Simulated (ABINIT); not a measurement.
ABINIT 10.0.3, DFT, PBE, plane waves, JTH v2.0 PBE PAW: SnI3 (from the phase in space group 221, mp-1067833), 4 atoms. Basis and mesh were picked for this test and aren't claimed converged.

```yaml
cell: 6.02, 6.02, 6.02 Å; 90, 90, 90°
task: scf
ecut: 15 Ha
pawecutdg: 30 Ha
nband: 24
k mesh (ngkpt): 4×4×4
shiftk: 0×0×0
nstep: 100
tolvrs: 1e-09
occopt: 7
tsmear: 0.002 Ha
prtwf: 0
prtden: 0
paral_kgb: 1
ranks over k-points and spins (np_spkpt): 2
ranks over bands (npband): 1
ranks over FFT planes (npfft): 1
bands a rank in one block (bandpp): 24
wfoptalg: 114
nline: 4 (default)
kptopt: 1 (default)
k-points after symmetry: 10
bands: 24
symmetry_operations: 48
```

Settings of this run: diemac = 12, npulayit = 7, dielng = 1.07748, diemix = 0.2, iscf = 17, iprcel = 0; 2 ranks.

```
iteration  deltaE (Ha)     residm      nres2
---------  -----------  ---------  ---------
1           -1.048E+02  8.886E-04  1.067E+00
2            7.263E-03  1.561E-05  6.902E-01
3            1.190E-02  2.634E-03  5.162E-02
4           -4.814E-05  3.755E-05  3.381E-02
5            4.510E-04  4.929E-05  1.762E-02
6            1.020E-05  8.422E-06  1.369E-02
7            7.736E-05  7.692E-06  3.468E-04
8           -2.725E-06  1.465E-06  1.372E-04
9           -2.682E-06  7.352E-07  1.658E-04
10          -2.048E-06  5.218E-07  2.063E-05
11          -2.673E-07  1.453E-07  3.081E-05
12          -1.040E-07  1.568E-07  1.128E-05
13          -9.700E-08  4.195E-08  3.948E-06
14          -9.575E-08  2.704E-08  2.528E-06
15          -6.479E-08  2.531E-09  1.564E-06
16          -4.455E-08  2.203E-09  1.003E-06
17          -2.787E-08  8.454E-10  6.460E-07
18          -1.817E-08  4.577E-10  4.215E-07
19          -1.170E-08  2.078E-10  2.720E-07
20          -7.073E-09  1.616E-10  1.763E-07
21          -4.818E-09  1.184E-10  1.158E-07
22          -3.371E-09  2.031E-10  7.368E-08
23          -2.139E-09  2.043E-10  4.434E-08
24          -1.293E-09  1.762E-11  2.832E-08
25          -8.474E-10  5.499E-11  1.812E-08
26          -5.695E-10  3.457E-12  1.155E-08
27          -3.596E-10  1.790E-11  7.403E-09
28          -2.471E-10  7.406E-12  4.731E-09
29          -1.618E-10  6.257E-12  3.031E-09
30          -9.302E-11  1.890E-11  1.939E-09
31          -6.359E-11  1.516E-11  1.244E-09
32          -4.123E-11  8.450E-12  7.971E-10
```

It converged after 32 SCF iterations.

### Question
The cycle is slow. Which setting should be changed?

### Answer
One answer among several that fit: diemix = 0.7 (default) (11 SCF iterations) or diemix = 1 (11 SCF iterations), all else kept. The first change moves the result by: energy under 0.001 meV/atom, pressure under 0.001 GPa. Counts are of single runs.
